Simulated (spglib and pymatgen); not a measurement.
Film: Eu(ZnGa)2, I4/mmm (No. 139), a = b = 4.2518 Å, c = 10.7317 Å, α = β = γ = 90.00°.

Substrate: Pt, Fm-3m (No. 225), a = b = c = 3.9432 Å, α = β = γ = 90.00°; face (111).

**Question.** How well do low-index faces of Eu(ZnGa)2 match Pt (111)? Give a small common cell within about 3 % in length and 1 % in angle.

**Answer.** Several could match; the one computed here: lattice matching after Zur and McGill, cells up to 250 Å², about 3 % in length and 1 % in angle, strain as put on the film; geometry alone, chemistry at the interface ignored.

```csv
film face,film meshes,substrate meshes,area (Å²),side 1 (Å),side 2 (Å),angle (°),strain 1 (%),strain 2 (%)
(001),8,21,141.4,8.36,17.41,76.1,-1.6,-0.7
(100),4,27,181.8,8.36,22.13,79.1,-1.6,+1.1
(110),none,–,–,–,–,–,–,–
(101),8,29,195.2,12.15,16.96,71.3,+0.5,-1.4
```

Pt: Structure: Materials Project mp-126, relaxed with DFT.

Structure: Materials Project mp-1225416, relaxed with DFT. Worked out with spglib and pymatgen to 0.01 Å.
